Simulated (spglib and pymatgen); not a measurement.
An unreduced description of a crystal follows.

```cif
data_Br2
_chemical_formula_sum 'Br2'
_space_group_name_H-M_alt 'P 1'
_space_group_IT_number 1
_cell_length_a 5.53736
_cell_length_b 4.17327
_cell_length_c 7.93987
_cell_angle_alpha 126.452
_cell_angle_beta 116.602
_cell_angle_gamma 26.239
loop_
_space_group_symop_operation_xyz
  'x, y, z'
loop_
_atom_site_label
_atom_site_type_symbol
_atom_site_fract_x
_atom_site_fract_y
_atom_site_fract_z
_atom_site_occupancy
Br1 Br 0.36207 0.63369 0.55809 1
Br2 Br 0.86207 0.13369 0.05809 1
```

**Question.** Reduce this cell to its standard setting and name the space group.

**Answer.** Orthorhombic, point group mmm, Pearson symbol oI2; the primitive cell holds 1 atom. Sites, in one of the equivalent choices of origin:

Space group Immm (No. 71); a = 2.574 Å, b = 3.440 Å, c = 7.156 Å, α = 90.00°, β = 90.00°, γ = 90.00°

```json
[
 {"atom": "Br", "site": "2a", "symmetry": "mmm", "x": "0.0000", "y": "0.0000", "z": "0.0000"}
]
```

Coordinates from mp-998864 of the Materials Project (computed, not measured). Analysis: spglib and pymatgen, 0.01 Å.
